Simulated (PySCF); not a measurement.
Gas-phase reaction: CH3SiH3 + 2 Cl2 + C2H2 (acetylene) → SiCl4 + C3H8

Method: PySCF energies (xtb for GFN2) plus ideal-gas RRHO corrections (1 bar). † marks an energy on the PBE0/def2-TZVP geometry and frequencies; other levels use their own. CCSD(T) freezes the core. 6-31G* has spherical d functions here. All species are closed-shell singlets. CCSD(T) isn't extrapolated to the basis-set limit; its ΔH°(298 K) is -986.3 kJ in def2-SVP and -964.8 kJ in def2-TZVPP. The harmonic model lacks anharmonicity and excited electronic states, which grow with temperature; levels with a mode under 35 cm⁻¹ are left out. Internal rotation in CH3SiH3, C3H8 is treated as a harmonic vibration of one conformer, which makes the entropy rough.

ΔH° and ΔS° at 298 K: CCSD(T)/def2-SVP† -986 kJ, -301 J/K; CCSD(T)/def2-TZVPP† -965 kJ, -301 J/K; GFN2-xTB -756 kJ, -294 J/K; HF/6-31G* -992 kJ, -304 J/K.

Problem. With the heat capacities included, give log10 K (1 bar) at 600, 800, 1200, 1800, 2500 K from CCSD(T)/def2-SVP†, CCSD(T)/def2-TZVPP†, GFN2-xTB, HF/6-31G*.

Solution. 
```tsv
T (K)	CCSD(T)/def2-SVP†	CCSD(T)/def2-TZVPP†	GFN2-xTB	HF/6-31G*
600	70.0	68.1	50.2	70.4
800	48.5	47.1	33.7	48.7
1200	26.9	26.0	17.2	27.0
1800	12.6	12.0	6.2	12.6
2500	4.7	4.2	0.1	4.7
```
